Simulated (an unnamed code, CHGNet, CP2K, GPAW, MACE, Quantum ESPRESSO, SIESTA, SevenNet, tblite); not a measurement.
## SIESTA runs on random packing of Ge16S84 (at. %) (83 atoms)

Wanted: SIESTA inputs and outputs for random packing of Ge16S84 (at. %) (83 atoms), checked against a plane-wave reference.

Main program and level: SIESTA 5.4.2; the method is named at each step.

### 1. Set-up

The cell holds 83 atoms: 13 Ge and 70 S. Its edges and angles: a = 12.944 Å, b = 12.944 Å, c = 12.944 Å, α = 90.0°, β = 90.0°, γ = 90.0°. 83 atoms (13 Ge, 70 S) packed at random in a cube at 2.44 g/cm³ and pushed apart as soft spheres; a start for melting by ab initio MD, not an equilibrated structure. Then every atom was moved at random, 0.03 Å r.m.s. a Cartesian component.

The yardstick, on the same geometry:

```
method                 : Kohn-Sham DFT, PBE, PAW, plane waves (unnamed code); cutoff 420 eV, Γ point, fermi-dirac smearing of 0.05 eV; PAW set soft_2
r.m.s. force component : 0.8084 eV/Å
longest force          : 3.012 eV/Å
pressure               : -6.789 GPa
SCF cycles             : 10
time                   : 28 s on 4 threads of Intel Xeon Platinum 8259CL at 2.50GHz (Skylake/Cascade Lake), shared host
CPU time               : 1.7 min
```

### 2. PBE, DZP, shift 0.01 Ry, mesh 300 Ry

Method: Kohn-Sham DFT, PBE, PseudoDojo 0.4.1 norm-conserving pseudopotentials (converted to PSML), numerical atomic orbitals (DZP), diagonalisation.

The .psml files are PseudoDojo norm-conserving potentials that we converted to this format, checked against plane waves on the same files for H, C, O, Si, Ge and Ca alone.

The input, input.fdf:

```
SystemLabel cell
NumberOfAtoms 83
NumberOfSpecies 2
%block ChemicalSpeciesLabel
  1 32 Ge
  2 16 S
%endblock ChemicalSpeciesLabel
LatticeConstant 1.0 Ang
%block LatticeVectors
  12.94450 0.00000 0.00000
  0.00000 12.94450 0.00000
  0.00000 0.00000 12.94450
%endblock LatticeVectors
PAO.BasisSize DZP
PAO.EnergyShift 0.01 Ry
XC.Functional GGA
XC.Authors PBE
MeshCutoff 300 Ry
%block kgrid_Monkhorst_Pack
  1 0 0 0.0
  0 1 0 0.0
  0 0 1 0.0
%endblock kgrid_Monkhorst_Pack
SolutionMethod diagon
OccupationFunction FD
ElectronicTemperature 580 K
SCF.Mixer.Method Pulay
SCF.Mixer.Weight 0.15
SCF.Mixer.History 8
SCF.Mix Hamiltonian
MaxSCFIterations 300
SCF.DM.Tolerance 1e-04
SCF.H.Tolerance 1.0e-3 eV
WriteForces T
Write.HirshfeldPop T
Write.VoronoiPop T
Write.DM F
Write.H F
XML.Write F
AtomicCoordinatesFormat Fractional
%block AtomicCoordinatesAndAtomicSpecies
  0.28153 0.08734 0.96950 1
  0.15948 0.74855 0.82765 1
  0.55773 0.11187 0.30523 1
  0.57144 0.59363 0.57912 1
  0.21429 0.35200 0.15525 1
  0.92901 0.23526 0.29890 1
  0.32140 0.35235 0.44852 1
  0.83156 0.78455 0.64114 1
  0.00406 0.04258 0.95174 1
  0.43807 0.68624 0.74377 1
  0.46410 0.15297 0.12334 1
  0.10970 0.55508 0.55487 1
  0.19544 0.92116 0.19982 1
  0.82037 0.96806 0.36842 2
  0.14896 0.04962 0.32829 2
  0.97709 0.67377 0.48019 2
  0.35574 0.19699 0.73893 2
  0.13761 0.22506 0.76247 2
  0.98438 0.58862 0.20609 2
  0.97347 0.03787 0.70080 2
  0.59221 0.50102 0.32685 2
  0.61061 0.41444 0.82957 2
  0.95137 0.84532 0.86866 2
  0.90235 0.44307 0.89438 2
  0.16293 0.03625 0.76198 2
  0.40182 0.72520 0.31526 2
  0.53256 0.56067 0.06827 2
  0.66559 0.74843 0.73504 2
  0.01181 0.44052 0.07895 2
  0.09841 0.84820 0.98969 2
  0.79444 0.51624 0.31571 2
  0.53949 0.85655 0.17055 2
  0.07687 0.15024 0.17956 2
  0.75008 0.93170 0.05582 2
  0.89370 0.14453 0.57490 2
  0.54090 0.97633 0.68686 2
  0.22756 0.69530 0.08837 2
  0.33093 0.72217 0.91042 2
  0.71723 0.63804 0.45270 2
  0.45784 0.06883 0.84705 2
  0.62297 0.32582 0.53426 2
  0.36698 0.47157 0.74559 2
  0.20619 0.39069 0.95635 2
  0.31221 0.51772 0.35093 2
  0.35034 0.52583 0.17129 2
  0.30575 0.57632 0.54550 2
  0.46690 0.32706 0.64979 2
  0.71428 0.24407 0.30553 2
  0.60217 0.87392 0.87796 2
  0.20089 0.66910 0.40843 2
  0.30391 0.81424 0.68444 2
  0.89722 0.76206 0.19148 2
  0.64345 0.62177 0.90268 2
  0.41227 0.01066 0.40651 2
  0.81516 0.60457 0.73232 2
  0.19878 0.59981 0.72448 2
[... 23 atom lines left out ...]
  0.00709 0.90347 0.35470 2
  0.11429 0.24421 0.37329 2
  0.75270 0.41112 0.99123 2
  0.69240 0.80159 0.25211 2
%endblock AtomicCoordinatesAndAtomicSpecies
```

The run is started by

```bash
> OMP_NUM_THREADS=1 mpirun -np 2 siesta < input.fdf > output.txt
```

Log:

```text
Version         : 5.4.2
reinit: System Name:
reinit: System Label: cell
initatom: Reading input for the pseudopotentials and atomic orbitals ----------
Species number:   1 Atomic number:   32 Label: Ge
Species number:   2 Atomic number:   16 Label: S
Ground state valence configuration (from tables):   4s02  4p02  4d00  4f00
Ground state valence configuration (from tables):   3s02  3p04  3d00  4f00
---- Processing specs for species: Ge
GGA--PBE XC_GGA_X_PBE--XC_GGA_C_PBE pb
Semicore shell(s) with 10 electrons included in the valence for Ge
---- Processing specs for species: S
GGA--PBE XC_GGA_X_PBE--XC_GGA_C_PBE pb
Semicore shell(s): 3d
Fallback to non-perturbative polarization scheme for Ge
Please see the manual if this is not desired in principle
Ge pseudopotential only contains V_ls up to l=2 -- lmxkb reset.
S pseudopotential only contains V_ls up to l=2 -- lmxkb reset.
Using PAO.SplitTailNorm
%block ChemicalSpeciesLabel
    1   32 Ge                      # Species index, atomic number, species label
    2   16 S                       # Species index, atomic number, species label
%endblock ChemicalSpeciesLabel
%block PAO.Basis                 # Define Basis set
Ge                    4                    # Species label, number of l-shells
 n=4   0   2                         # n, l, Nzeta
   5.264      3.748
   1.000      1.000
 n=4   1   2                         # n, l, Nzeta
   6.996      5.083
   1.000      1.000
 n=3   2   1                         # n, l, Nzeta
   2.782
   1.000
 n=4   2   1                         # n, l, Nzeta
   6.996
   1.000
S                     2                    # Species label, number of l-shells
 n=3   0   2                         # n, l, Nzeta
   4.449      3.085
   1.000      1.000
 n=3   1   2 P   1                   # n, l, Nzeta, Polarization, NzetaPol
   5.501      3.851
   1.000      1.000
%endblock PAO.Basis
coor:   Atomic-coordinates input format  =     Fractional
siesta: System type = bulk
initatomlists: Number of atoms, orbitals, and projectors:     83  1144  1494
siesta: ******************** Simulation parameters ****************************
Total number of electrons:   602.000000
Total ionic charge:   602.000000
 Kpoints in:            1 . Kpoints trimmed:            1
siesta: k-grid: Number of k-points = 1
siesta: k-points from Monkhorst-Pack grid
siesta: k-cutoff (effective) =     6.472 Ang
siesta: k-point supercell and displacements
siesta: k-grid:     1     0     0      0.000
siesta: k-grid:     0     1     0      0.000
siesta: k-grid:     0     0     1      0.000
                     ====================================
                        Single-point calculation
                     ====================================
outcell: Unit cell vectors (Ang):
       12.944500    0.000000    0.000000
        0.000000   12.944500    0.000000
        0.000000    0.000000   12.944500
outcell: Cell vector modules (Ang)   :   12.944500   12.944500   12.944500
outcell: Cell angles (23,13,12) (deg):     90.0000     90.0000     90.0000
outcell: Cell volume (Ang**3)        :   2168.9815
Gamma-point calculation with multiply-connected orbital pairs
Gamma-point calculation with multiply-connected orbital pairs
Folding of H and S implicitly performed
Folding of H and S implicitly performed
new_DM -- step:     1
Initializing Density Matrix...
Attempting to read DM from file... Failed...
DM filled with atomic data:
InitMesh: MESH = 144 x 144 x 144 = 2985984
InitMesh: Mesh cutoff (required, used) =   300.000   342.024 Ry
stepf: Fermi-Dirac step function
        iscf     Eharris(eV)        E_KS(eV)     FreeEng(eV)     dDmax    Ef(eV) dHmax(eV)
   scf:    1   -52416.211914   -52440.849903   -52441.265076  0.698581 -4.205512 13.818304
   scf:    2   -51703.731053   -52289.821735   -52290.395951  1.090297 -4.155382 28.307710
   scf:    3   -52434.763264   -52496.886168   -52497.456881  0.884209 -4.226971  6.644730
   scf:    4   -52483.306126   -52501.026675   -52501.588980  0.293221 -4.264479  4.877176
   scf:    5   -52498.502828   -52505.518945   -52506.088884  0.220901 -4.296089  3.371213
   scf:    6   -52502.212873   -52506.686316   -52507.313142  0.220759 -4.336145  4.296277
[...]
scf:   33   -52508.826672   -52508.826668   -52509.493739  0.000040 -4.549063  0.001112
   scf:   34   -52508.826680   -52508.826674   -52509.493739  0.000075 -4.549048  0.001724
   scf:   35   -52508.826657   -52508.826666   -52509.493739  0.000051 -4.549037  0.000819
SCF Convergence by DM+H criterion
max |DM_out - DM_in|         :     0.0000510799
max |H_out - H_in|      (eV) :     0.0008193500
SCF cycle converged after 35 iterations
Using DM_out to compute the final energy and forces
siesta: E_KS(eV) =           -52508.8267
siesta: E_KS - E_eggbox =    -52508.8267
siesta: Atomic forces (eV/Ang):
     1    1.072068    0.279483   -0.796375
     2   -0.280315    0.366410    0.172839
     3   -0.103379   -0.578516    0.961906
     4    0.230334    0.639451   -0.611459
     5    0.420870    0.616381   -0.782243
     6    0.074444   -0.334404   -1.296163
[...]
81   -0.115882    0.564790    1.403348
    82    0.417994   -0.557768   -0.857994
    83   -2.033937    0.783024   -1.593004
----------------------------------------
   Tot   -0.001383   -0.013758    0.013882
----------------------------------------
   Max    2.119623
   Res    0.734258    sqrt( Sum f_i^2 / 3N )
----------------------------------------
   Max    2.119623    constrained
Stress tensor Voigt[x,y,z,yz,xz,xy] (kbar):       86.01       68.00       74.46       -5.36        3.70       -3.36
(Free)E + p*V (eV/cell)   -52612.5898
Target enthalpy (eV/cell)   -52509.4937
siesta: Program's energy decomposition (eV):
siesta: Ebs     =     -8655.519528
siesta: Eions   =     69423.963211
siesta: Ena     =     13079.069069
siesta: Ekin    =     30889.146133
siesta: Enl     =    -13881.398598
siesta: DEna    =       402.591854
siesta: DUscf   =        14.769610
siesta: Ex      =    -12657.616931
siesta: Ec      =      -931.424592
siesta: Exc     =    -13589.041524
siesta: Eharris =    -52508.826657
siesta: Etot    =    -52508.826666
siesta: FreeEng =    -52509.493739
siesta: Final energy (eV):
siesta:  Band Struct. =   -8655.519528
siesta:       Kinetic =   30889.146133
siesta:       Hartree =   17036.533937
siesta:         Exch. =  -12657.616931
siesta:         Corr. =    -931.424592
siesta:   Exch.-corr. =  -13589.041524
siesta:  Ion-electron =  -62921.002988
siesta:       Ion-ion =  -23924.462224
siesta:         Total =  -52508.826666
siesta:         Fermi =      -4.549037
siesta: Stress tensor (static) (eV/Ang**3):
siesta:     0.053683   -0.002095    0.002309
siesta:    -0.002095    0.042439   -0.003343
siesta:     0.002309   -0.003343    0.046474
siesta: Cell volume =       2168.981459 Ang**3
siesta: Pressure (static):
siesta:                Solid            Molecule  Units
siesta:          -0.00051769         -0.00058956  Ry/Bohr**3
siesta:          -0.04753201         -0.05413085  eV/Ang**3
siesta:         -76.15468049        -86.72718240  kBar
    Orbital volume contribution        =          37.965582 eV
    (Free)E + p_basis*V_orbitals       =      -52471.528157 eV
    (Free)Eharris+ p_basis*V_orbitals  =      -52471.528148 eV
Hirshfeld Atomic Populations:
Atom #   charge [q] valence [e]  Species
     1     0.239046   13.760954  Ge
     2     0.153060   13.846940  Ge
     3     0.180520   13.819480  Ge
     4     0.217994   13.782006  Ge
     5     0.156285   13.843715  Ge
     6     0.239261   13.760739  Ge
[...]
14    -0.029370    6.029370  S
    15     0.036082    5.963918  S
    16    -0.107247    6.107247  S
    17    -0.019540    6.019540  S
    18     0.005798    5.994202  S
    19     0.031864    5.968136  S
[...]
--------------------
 Total    -0.000022
Voronoi Atomic Populations:
Atom #   charge [q] valence [e]  Species
[...]
11     0.174027   13.825973  Ge
    12     0.235472   13.764528  Ge
    13     0.248235   13.751765  Ge
[...]
81    -0.077784    6.077784  S
    82     0.049563    5.950437  S
    83     0.043197    5.956803  S
--------------------
 Total    -0.000022
```

Banners, paths, timers and routine set-up lines are dropped from the logs unmarked, and long logs keep their key lines alone; longer cuts are marked.

Numbers from this run, and their distance from the reference:

```
r.m.s. force component                  : 0.7343 eV/Å
r.m.s. difference of force components   : 180 meV/Å
longest difference of force vectors     : 639.4 meV/Å
force difference over r.m.s. force      : 22.27 %
slope of forces against the reference's : 0.8877
correlation of force components         : 0.9773
pressure                                : -7.615 GPa
pressure difference                     : -0.8262 GPa
```

Length of the force difference by element (eV/Å):

```tsv
element	atoms	mean	most
Ge	13	0.40	0.64
S	70	0.26	0.50
```

The surroundings of S52, picked at random, nearest first, numbered as they follow in the input and with coordinates relative to it.

```tsv
atom	x	y	z	distance (Å)	Hirshfeld charge (e)	Fx	Fy	Fz (eV/Å)
S52	0.00	0.00	0.00	0.00	-0.04	0.54	-0.02	0.26
S74	-1.95	-0.22	-1.44	2.43	0.11	0.50	-0.25	0.66
S19	1.13	-2.25	0.19	2.52	0.03	-1.07	-0.34	-1.37
S66	-0.19	-1.78	-1.91	2.62	0.06	0.53	0.08	0.24
S83	-2.65	0.51	0.78	2.81	0.04	-2.03	0.78	-1.59
S80	1.42	1.83	2.11	3.14	0.01	-0.99	0.40	0.14
S34	-1.90	2.20	-1.76	3.40	0.04	0.18	0.79	-0.91
S58	-0.32	3.40	0.00	3.41	-0.02	-0.54	-0.43	1.38
S14	-0.99	2.67	2.29	3.65	-0.03	1.50	-0.04	-1.72
```

Forces lie 22 % from the reference's.

### 3. Summary of results

- force difference from the reference: SIESTA PBE, DZP, shift 0.01 Ry, mesh 300 Ry, 22 %

In words: The PBE run in local orbitals differs by 22 % (SIESTA PBE, DZP, shift 0.01 Ry, mesh 300 Ry); basis, grid and potentials can all enter. SIESTA PBE, DZP, shift 0.01 Ry, mesh 300 Ry softens the forces by a factor of 0.89 while following their directions (correlation 0.977). The reference's pressure of -6.8 GPa belongs to a cell and atoms that aren't relaxed at this level. The electronic-structure runs sample only Γ, in a cell whose shortest periodic width is 13 Å, which is coarse for a cell with partly filled levels.

[Also dropped from logs without a mark: logging warnings of Python, and SIESTA's first energy breakdown and zero terms.]

[Logs are printed without paths, hosts, clocks, repeated set-up lines and the standing remarks that a program may print on its own settings, such as how far it seeks lower states.]

[Hosts, paths, dates, database ids (printed as entryN), source tags and the programs' standing remarks are cut or masked in the printed files.]

[This study's Quantum ESPRESSO runs used version 7.5.]
